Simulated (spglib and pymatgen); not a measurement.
## CaInCu4 in F-43m

```cif
data_Ca4Cu16In4
_chemical_formula_sum 'Ca4 In4 Cu16'
_space_group_name_H-M_alt 'F-43m'
_space_group_IT_number 216
_space_group_name_Hall 'F -4 2 3'
_cell_length_a 7.18722
_cell_length_b 7.18722
_cell_length_c 7.18722
_cell_angle_alpha 90.000
_cell_angle_beta 90.000
_cell_angle_gamma 90.000
loop_
_atom_site_label
_atom_site_type_symbol
_atom_site_symmetry_multiplicity
_atom_site_Wyckoff_symbol
_atom_site_fract_x
_atom_site_fract_y
_atom_site_fract_z
_atom_site_occupancy
Ca1 Ca 4 c 0.25000 0.25000 0.25000 1
In1 In 4 a 0.00000 0.00000 0.00000 1
Cu1 Cu 16 e 0.62572 0.62572 0.62572 1
```

**Question.** What layers does a cut along (111) meet, and what is the surface unit cell?

**Answer.** Surface mesh 5.082 Å × 5.082 Å, angle 120.0°, area 22.37 Å². The stacking repeats (up to a lateral shift) every 4.150 Å. Layers (atoms within 0.1 Å grouped), per mesh:

```csv
layer,height (Å),atoms,gap to next (Å)
1,0.00,Ca,0.53
2,0.53,Cu,0.51
3,1.04,In,1.55
4,2.59,Cu3,1.56
```

Structure: Materials Project mp-570769, relaxed with DFT. (spglib and pymatgen; tolerance 0.01 Å.)
